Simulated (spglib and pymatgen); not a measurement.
Pr4Fe3Si4Ru in P-4m2

Space group P-4m2 (No. 115); a = b = 4.1396 Å, c = 14.1513 Å, α = β = γ = 90.00°

```
atom  site  symmetry       x       y       z
----  ----  --------  ------  ------  ------
Pr      2g      2mm.  0.5000  0.0000  0.1615
Pr      2g      2mm.  0.0000  0.5000  0.3445
Fe      1c      -4m2  0.5000  0.5000  0.5000
Fe      1a      -4m2  0.0000  0.0000  0.0000
Fe      1d      -4m2  0.0000  0.0000  0.5000
Si      2g      2mm.  0.5000  0.0000  0.4207
Si      2g      2mm.  0.0000  0.5000  0.0842
Ru      1b      -4m2  0.5000  0.5000  0.0000
```

Task: Generate every atomic position in the conventional cell.

Result: 12 atoms, in fractional coordinates:

```
atom       x       y       z
----  ------  ------  ------
Pr    0.0000  0.5000  0.8385
Pr    0.5000  0.0000  0.1615
Pr    0.0000  0.5000  0.3445
Pr    0.5000  0.0000  0.6555
Fe    0.5000  0.5000  0.5000
Fe    0.0000  0.0000  0.0000
Fe    0.0000  0.0000  0.5000
Si    0.0000  0.5000  0.5793
Si    0.5000  0.0000  0.4207
Si    0.0000  0.5000  0.0842
Si    0.5000  0.0000  0.9158
Ru    0.5000  0.5000  0.0000
```

Coordinates from mp-1219876 of the Materials Project (computed, not measured). Analysis: spglib and pymatgen, 0.01 Å.
